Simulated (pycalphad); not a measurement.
All values are pycalphad results on the COST 507 light-alloy database (1999) (1 atm), not direct measurements. The data set is of 1999 and partly superseded.

Al-3.04Zn-2.54Sn (at.%): equilibrium cooling sequence

```json
[
 {"T (°C)": "634.3", "phases above": "liquid", "phases below": "fcc + liquid"},
 {"T (°C)": "210.5", "phases above": "fcc + liquid", "phases below": "bct (Sn) + fcc + liquid"},
 {"T (°C)": "209.4", "phases above": "bct (Sn) + fcc + liquid", "phases below": "bct (Sn) + fcc"},
 {"T (°C)": "142.5", "phases above": "bct (Sn) + fcc", "phases below": "bct (Sn) + fcc + hcp (Zn)"}
]
```

Changes were sought between steps of 25 K, so a narrower field can be missed.
